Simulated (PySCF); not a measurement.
C₄H₅BO₂, SMILES C1C(B(C=C)O1)=O.

Coordinates come from a PBE-D3(BJ)/def2-SVP optimisation. The structure was generated by enumeration, and PubChem lists no compound with its InChIKey, so it may never have been made. Other conformers were not sampled.

Vertical ionisation energy (IE) and electron affinity (EA) in eV. Rows of orbital energies are one-electron estimates. Where ΔSCF, EOM or ADC give a negative EA the extra electron is unbound and the value depends on the basis.

```csv
level,IE,EA
"−ε(HOMO), −ε(LUMO), B3LYP/def2-TZVP (PySCF)",6.82,2.59
"−ε(HOMO), −ε(LUMO), PBE/def2-TZVP (PySCF)",[?],[?]
```

Task: What belongs in the gaps? (An estimate is asked for; the answer gives what the named calculation found.)

Result: 
- −ε(HOMO), −ε(LUMO), PBE/def2-TZVP (PySCF), IE: 5.54
- −ε(HOMO), −ε(LUMO), PBE/def2-TZVP (PySCF), EA: 3.35
